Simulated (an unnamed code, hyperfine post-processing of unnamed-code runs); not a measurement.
# From spin density to shift: 7Li in LiMnP3O9

A spin-polarised calculation (DFT, PBEsol+U, plane-wave PAW, default files (PAW set soft_2), collinear spin, scalar-relativistic; the unnamed code) with all Mn moments parallel (S = 2.5 each) puts a spin density ρ↑ − ρ↓ of 0.002622 e/Å³, counted along the moments, at one Li nucleus (3 Mn through links of 106° (6)). Take g = 2, spin-only moments and Θ = 0 K (a pure Curie law); γ/2π of 7Li is 16.5483 MHz/T.

**Task.** Find the contact field, the hyperfine constant and the contact shift at 330 K and 400 K, supposing that the crystal is a paramagnet with these local moments at both.

1. A spin density ρ_s carries a moment density μB ρ_s, and the contact field is B_c = (2μ₀/3) μB ρ_s. For 1 e/Å³ that is 7.769 T, so B_c = 0.02037 T.

2. With H = A S·I summed over the ions, A = γB_c/(2πS) = 16.5483 × 0.02037 / 2.5 = 0.135 MHz.

3. In a field B0 the paramagnet reaches only a fraction of saturation, M/M_sat = g μB (S + 1) B0 / [3 k_B (T − Θ)]. At 330 K this is 4.7495e-03 per tesla, or 3.35 % at 7.05 T.

4. The shift is that fraction of B_c over B0, so B0 drops out: δ = 0.02037 × 4.7495e-03 × 10⁶ = 97 ppm at 330 K.

5. At 400 K it scales by (330 − Θ)/(400 − Θ) = 0.825, to 80 ppm.

6. The sign says that the spin at the nucleus is parallel to the Mn moments, as where half-filled orbitals delocalise onto the site. Over this level and the 2 others of the session's ladder with the same moment and an open gap (any hybrids aside), the field runs from 0.0183 to 0.0280 T. Orbital and pseudocontact parts are not included.

Measured cost of this study's runs, whether or not they are used above (unnamed code, LiMnP3O9, 28 atoms), all on 4 threads of Intel Xeon Platinum 8375C at 2.90GHz (Ice Lake), shared host:

| run | level | k-mesh | cutoff | runs | wall time |
| --- | --- | --- | --- | --- | --- |
| relaxation of atoms and fields at the nuclei | PBEsol+U, spin-polarised | 4×4×2 | 420 eV | 1 | 46 s |
| SCF and fields at the nuclei | PBEsol+U, spin-polarised | 4×4×3 | 420 eV | 2 | 21 to 22 s each |
| SCF and fields at the nuclei | r2SCAN, spin-polarised | 4×4×3 | 500 eV | 1 | 41 s |
| SCF and fields at the nuclei | PBEsol, spin-polarised | 4×4×3 | 420 eV | 1 | 18 s |
| SCF and fields at the nuclei (altered settings) | PBEsol+U, spin-polarised | 3×3×2 | 420 eV | 1 | 16 s |

[Hosts, paths, dates, database ids (printed as entryN), source tags and the programs' standing remarks are cut or masked in the printed files.]
